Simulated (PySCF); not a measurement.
Gas-phase reaction: 2 vinylsilane + 6 CH₃ ⇌ 2 (CH₃)₃SiH + C₄H₁₀ (n-butane)

Method: PySCF energies plus ideal-gas RRHO corrections (1 bar). † marks an energy on the PBE0/def2-TZVP geometry and frequencies; other levels use their own. MP2 freezes the core. 6-31G* has spherical d functions here. Open shells (unrestricted): CH₃ (multiplicity 2); the rest are closed-shell singlets. B3LYP is the form with VWN-RPA correlation. MP2 isn't extrapolated to the basis-set limit.

| level | ΔH°(298 K), kJ |
|---|---|
| B3LYP/6-31G* | [?] |
| B3LYP/def2-TZVP† | [?] |
| HF/6-31G* | [?] |
| HF/def2-TZVP† | -1011 |
| MP2/def2-TZVPP† | -1537 |
| PBE0/def2-SVP† | -1526 |
| LDA/def2-TZVP† | [?] |
| ωB97M-V/def2-TZVP† | -1515 |

Q: Some entries are withheld; supply them.

A: 
- B3LYP/6-31G*, ΔH°(298 K), kJ: -1427
- B3LYP/def2-TZVP†, ΔH°(298 K), kJ: -1368
- HF/6-31G*, ΔH°(298 K), kJ: -1053
- LDA/def2-TZVP†, ΔH°(298 K), kJ: -1802
